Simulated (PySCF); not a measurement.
Vertical excitations of a molecule C2H2BFO2 from TDA-PBE/def2-SVPD run with PySCF, as energy in eV (oscillator strength): 2.94 (0.001), 5.50 (0.003), 5.76 (0.000), 5.97 (0.017), 6.43 (0.015), 6.54 (0.021), 6.68 (0.058), 7.25 (0.001), 7.57 (0.001), 7.82 (0.006). Lowest triplet (TDA): 2.21 eV. The structure is a stationary point at B3LYP-D3(BJ)/def2-SVP. The values are those of a single conformer.

Problem. Pick the molecule that these values belong to.
A) O=C1CB(F)O1
B) O=C1OCB1F
C) FB1OC=CO1
D) O=C1COB1F

Solution. D, O=C1COB1F
